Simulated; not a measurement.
A geometry optimisation was started from the structure below. Al(Me)2(NH3), multiplicity 4.

```xyz
13

Al     0.6860     0.1312     0.8492
C      1.3583     0.9929    -0.8782
H      2.2818     0.4870    -1.2445
H      1.6622     2.0411    -0.6804
H      0.6438     1.0633    -1.7206
C     -1.2863     0.5736     1.3713
H     -1.9136    -0.3409     1.5266
H     -1.8068     1.1818     0.6089
H     -1.3271     1.1464     2.3048
N      0.0178    -1.6440    -0.3858
H     -0.6754    -1.2312    -0.9865
H     -0.4223    -2.3911     0.1440
H      0.7815    -2.0100    -0.9088
```
Charge 0, spin multiplicity 4.

The numbers are results of B3LYP (VWN5)/def2-TZVP, unrestricted as run, not measurements.

After 90 energy evaluations the energy has fallen by 47.0 kcal/mol and it ends as separated CH6AlN + CH3 (closest contact H3···H9 3.8 Å). Against the intended bonding: No longer counted as bonds: Al1–C2 (2.04 → 4.63 Å). The end point (C1): very flat minimum (lowest mode 3i cm⁻¹; its symmetry is not resolved).

Final geometry:
```xyz
13

Al    -0.2761    -0.7851    -0.5363
C      2.2750     3.0822    -0.6145
H      2.1672     2.0648    -0.2675
H      2.8142     3.8046    -0.0202
H      1.8371     3.3802    -1.5551
C     -1.4839     0.1026     0.7950
H     -1.2515    -0.2017     1.8191
H     -2.5385    -0.1009     0.5928
H     -1.3382     1.1837     0.7338
N     -0.5260    -2.8601    -0.2635
H     -1.4786    -3.1572    -0.4588
H     -0.2878    -3.1565     0.6799
H      0.0871    -3.3566    -0.9048
```

At this level the state lies 86.7 kcal/mol above the end found at multiplicity 2. At the end point <S²> = 3.76. Which piece holds the spin is not read from the run. Distances between the pieces and their soft modes are only loosely converged. Bonds are judged by distance (1.2 times the sum of covalent radii, 1.32 for bridging hydrogen, 1.5 where pieces are held stiffly; atoms across a flat four-ring of two O, N, S or halogen bridges, and doubly bridged s-block atoms, are not joined).
